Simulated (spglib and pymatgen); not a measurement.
# SiTc: a form to analyse

The cell below is in an arbitrary setting: basis, origin, orientation and order of atoms are not standard.

```cif
data_Si4Tc4
_chemical_formula_sum 'Si4 Tc4'
_space_group_name_H-M_alt 'P 1'
_space_group_IT_number 1
_cell_length_a 4.74610
_cell_length_b 6.71200
_cell_length_c 6.71200
_cell_angle_alpha 120.000
_cell_angle_beta 90.000
_cell_angle_gamma 45.000
loop_
_space_group_symop_operation_xyz
  'x, y, z'
loop_
_atom_site_label
_atom_site_type_symbol
_atom_site_fract_x
_atom_site_fract_y
_atom_site_fract_z
_atom_site_occupancy
Si1 Si 0.39942 0.70066 0.16818 1
Si2 Si 0.01978 0.39048 0.66818 1
Si3 Si 0.39942 0.51084 0.47836 1
Si4 Si 0.39942 0.20066 0.97836 1
Tc1 Tc 0.15092 0.96972 0.95780 1
Tc2 Tc 0.68904 0.93160 0.18874 1
Tc3 Tc 0.68904 0.20066 0.68874 1
Tc4 Tc 0.68904 0.70066 0.45780 1
```

### Question
Reduce this cell to its standard setting and name the space group.

### Answer
Cubic, point group 23, Pearson symbol cP8; the primitive cell holds 8 atoms. Sites, in one of the equivalent choices of origin:

Space group P2₁3 (No. 198); a = 4.7461 Å, b = 4.7461 Å, c = 4.7461 Å, α = 90.00°, β = 90.00°, γ = 90.00°

```
atom  site  symmetry       x       y       z
----  ----  --------  ------  ------  ------
Si      4a       .3.  0.8449  0.8449  0.8449
Tc      4a       .3.  0.1345  0.1345  0.1345
```

Structure: Materials Project mp-1079910, relaxed with DFT. (spglib and pymatgen; tolerance 0.01 Å.)
